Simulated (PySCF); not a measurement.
Gas-phase reaction: 3 CH₂Cl₂ + C₃H₄ (propyne) ⇌ 2 CH₃Cl + 4 CHCl

Method: PySCF energies (xtb for GFN2) plus ideal-gas RRHO corrections (1 bar). Table values come from the NASA 1993 polynomials. † marks an energy on the PBE0/def2-TZVP geometry and frequencies; other levels use their own. MP2 and CCSD(T) freeze the core. All species are closed-shell singlets. B3LYP is the form with VWN-RPA correlation. For this reaction the table lies outside the span of B3LYP, CCSD(T), M06-2X, MP2, PBE0, r2SCAN, ωB97M-V, ωB97X-V in their largest bases here; which side is off was not settled. MP2 isn't extrapolated to the basis-set limit. CCSD(T) isn't extrapolated to the basis-set limit. The table's entry may be an old estimate for CHCl (not checked at source). Warning, large T1 diagnostic: CHCl (CCSD(T)/def2-SVP†).

```tsv
level	ΔH°(298 K), kJ
table	1170.8
B3LYP/def2-TZVP†	1178.4
CCSD(T)/def2-SVP†	…
GFN2-xTB	…
HF/def2-TZVP†	1082.0
MP2/def2-TZVPP†	…
PBE0/def2-QZVP†	…
PBE0/def2-SVP†	1300.0
PBE0/def2-TZVP	1250.5
r2SCAN/def2-TZVP†	1245.3
ωB97X-V/def2-TZVP†	1220.8
```

Fill in the missing entries.


- CCSD(T)/def2-SVP†, ΔH°(298 K), kJ: 1218.7
- GFN2-xTB, ΔH°(298 K), kJ: 1191.7
- MP2/def2-TZVPP†, ΔH°(298 K), kJ: 1313.3
- PBE0/def2-QZVP†, ΔH°(298 K), kJ: 1248.9
